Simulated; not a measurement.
Diatomic SiF+, closed-shell singlet (lowest of 2S+1 = 1, 3, 5 at CCSD(T)/def2-TZVPP on PBE0 minima; our sources give no spin for the ground state, which may be another).

The constants come from a fifth-degree fit in 1/R (seven points, main isotopes). In def2 and cc sets the state is the lowest found near the PBE0 minimum, followed along R. The singlet is held restricted. HF and MP2 rows in def2 and cc sets belong to the determinant that coupled cluster picked by its CCSD energy.

Cores are frozen in the correlated methods. CBS: X⁻³ extrapolation of the correlation energy, Hartree–Fock from the larger set.

The values were computed with an electronic-structure code (Gaussian basis) for Hartree–Fock, density functionals and correlated methods. Each number belongs to the level named beside it.

| level | r_e (Å) | ω_e (cm⁻¹) | ω_e x_e (cm⁻¹) |
|---|---|---|---|
| HF/aug-cc-pV(T+d)Z | 1.511 | 1108 | 5.1 |
| HF/aug-cc-pV(Q+d)Z | 1.509 | 1115 | 5.0 |
| r2SCAN/def2-TZVPP | 1.539 | 1029 | 5.0 |
| CAM-B3LYP/def2-TZVPP | 1.535 | 1044 | 4.8 |
| MP2/def2-QZVPP | 1.537 | 1041 | 4.7 |
| CCSD/def2-QZVPP | 1.529 | ___ | 4.8 |
| CCSD(T)/aug-cc-pV(Q+d)Z | 1.535 | 1044 | 4.9 |
| CCSD(T)/CBS(aug-cc-pV(Q+d)Z, aug-cc-pV(5+d)Z) | ___ | ___ | 4.9 |

Fill in the missing entries.


- CCSD(T)/CBS(aug-cc-pV(Q+d)Z, aug-cc-pV(5+d)Z), r_e (Å): 1.532
- CCSD(T)/CBS(aug-cc-pV(Q+d)Z, aug-cc-pV(5+d)Z), ω_e (cm⁻¹): 1049
- CCSD/def2-QZVPP, ω_e (cm⁻¹): 1066

The program is an electronic-structure code.
